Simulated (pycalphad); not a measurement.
Effect of Zn content in Al-Cu-Zn

All values are pycalphad results on the COST 507 light-alloy database (1999) (1 atm), not direct measurements. The database dates from 1999; later assessments differ in places, in temperatures and in the compounds included. The system is extrapolated from its subsystems; higher-order compounds may be missing. Phase fractions are per mole of atoms. Diffusion is slow at the low end, where real alloys seldom reach equilibrium.

| alloy | liquidus (K) | first solid | solidus (K) | phases at 420 K |
|---|---|---|---|---|
| Al-1.46Cu-0.26Zn (at.%) | … | fcc | … | fcc 0.96, ALCU_THETA 0.04 |
| Al-1.46Cu-0.39Zn (at.%) | 923 | fcc | 852 | fcc 0.96, ALCU_THETA 0.04 |
| Al-1.46Cu-0.52Zn (at.%) | 923 | fcc | 850 | fcc 0.96, ALCU_THETA 0.04 |
| Al-1.46Cu-0.78Zn (at.%) | 922 | fcc | 847 | fcc 0.96, ALCU_THETA 0.04 |

Problem. What belongs in the gaps?

Solution. 
- Al-1.46Cu-0.26Zn (at.%), liquidus (K): 924
- Al-1.46Cu-0.26Zn (at.%), solidus (K): 853

Database names, with the compositions (at.%) that they take in these runs: ALCU_THETA: Al 67 Cu 32.
